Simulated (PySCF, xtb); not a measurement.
Al(AsH2)(F)(Me) (CH5AlAsF), SMILES [CH3][Al]([F])[AsH2].

Harmonic wavenumbers (cm⁻¹) from GFN2-xTB (xtb) at its own minimum, in rising order: 46, 64, 85, 134, 165, 314, 462, 494, 549, 564, 633, 757, 991, 1300, 1450, 1456, 1815, 1824, 2919, 2932, 2936.

### Question
What does B3LYP-D3(BJ)/def2-SVP (PySCF 2.14.0) give at its own minimum? (Estimate from the structure and the level; the computed values follow.)

### Answer
32, 82, 123, 173, 186, 318, 479, 555, 637, 646, 690, 860, 989, 1214, 1422, 1426, 2164, 2181, 3017, 3100, 3121. Paired by order, the mean absolute difference is 88 cm⁻¹ and the zero-point energies are 31.3 and 33.5 kcal/mol.
